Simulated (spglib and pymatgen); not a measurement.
Simulated powder pattern, Fe Kα, λ = 1.93735 Å (kinematic, ideal powder, no thermal factors, no anomalous dispersion; the 14 strongest lines at most, above 1 %, up to 2θ = 90°):

```json
[
 {"2θ (°)": "29.25", "I/Imax (%)": "13"},
 {"2θ (°)": "32.13", "I/Imax (%)": "9.8"},
 {"2θ (°)": "40.74", "I/Imax (%)": "100"},
 {"2θ (°)": "41.43", "I/Imax (%)": "65"},
 {"2θ (°)": "47.07", "I/Imax (%)": "8.4"},
 {"2θ (°)": "53.37", "I/Imax (%)": "25"},
 {"2θ (°)": "57.92", "I/Imax (%)": "11"},
 {"2θ (°)": "60.03", "I/Imax (%)": "36"},
 {"2θ (°)": "69.73", "I/Imax (%)": "5.1"},
 {"2θ (°)": "70.33", "I/Imax (%)": "6.9"},
 {"2θ (°)": "73.69", "I/Imax (%)": "11"},
 {"2θ (°)": "75.10", "I/Imax (%)": "36"},
 {"2θ (°)": "82.11", "I/Imax (%)": "6.1"},
 {"2θ (°)": "88.25", "I/Imax (%)": "13"}
]
```

Question: Which structure gives this pattern?
A. La3Ni2O7, Cmcm (No. 63), a = 20.3130 Å, b = 5.6063 Å, c = 5.4571 Å, α = β = γ = 90.00°
B. HoNiO3, Pnma (No. 62), a = 5.4972 Å, b = 7.3604 Å, c = 5.1310 Å, α = β = γ = 90.00°
C. Ta2NiO6, P4₂/mnm (No. 136), a = b = 4.7301 Å, c = 9.0947 Å, α = β = γ = 90.00°
D. La4Ni3O10, I4/mmm (No. 139), a = b = 3.8730 Å, c = 28.0059 Å, α = β = γ = 90.00°

Answer: D, La4Ni3O10, I4/mmm (No. 139), a = b = 3.8730 Å, c = 28.0059 Å, α = β = γ = 90.00°

Other candidates: La3Ni2O7, DFT-relaxed, Materials Project mp-18926; HoNiO3, DFT-relaxed, Materials Project mp-18974; Ta2NiO6, DFT-relaxed, Materials Project mp-32308.

Coordinates from mp-19298 of the Materials Project (computed, not measured). Analysis: spglib and pymatgen, 0.01 Å.
